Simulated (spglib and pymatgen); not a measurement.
Simulated powder pattern, Cu Kα, λ = 1.54184 Å (kinematic, ideal powder, no thermal factors, no anomalous dispersion; the 14 strongest lines at most, above 1 %, up to 2θ = 90°):

```
2θ (°)  I/Imax (%)
------  ----------
13.48           39
17.53           21
24.39          100
25.45           47
27.16           20
28.21           18
29.47           21
30.75           15
31.20           22
32.73           26
35.19           15
36.27           12
49.56           12
49.98           13
```

Question: Pick the candidate that matches the pattern.
A. SmMoBrO4, P-1 (No. 2), a = 7.0034 Å, b = 7.4320 Å, c = 11.2454 Å, α = 106.21°, β = 106.95°, γ = 92.34°
B. HoMoBrO4, P-1 (No. 2), a = 6.9238 Å, b = 7.2600 Å, c = 10.9957 Å, α = 105.02°, β = 107.43°, γ = 93.38°
C. RbTb(MoO4)2, C2/c (No. 15), a = 10.6481 Å, b = 10.3652 Å, c = 7.7082 Å, α = γ = 90.00°, β = 130.88°
D. TbMoBrO4, P-1 (No. 2), a = 6.9448 Å, b = 7.3162 Å, c = 11.1005 Å, α = 105.62°, β = 107.29°, γ = 92.74°

Answer: D, TbMoBrO4, P-1 (No. 2), a = 6.9448 Å, b = 7.3162 Å, c = 11.1005 Å, α = 105.62°, β = 107.29°, γ = 92.74°

Other candidates: RbTb(MoO4)2, DFT-relaxed, Materials Project mp-1209099; HoMoBrO4, DFT-relaxed, Materials Project mp-1193901; SmMoBrO4, DFT-relaxed, Materials Project mp-1194049.

The structure is the DFT-relaxed one (GGA, GGA+U or r2SCAN) of Materials Project entry mp-1193567. Analysis: spglib and pymatgen, 0.01 Å.
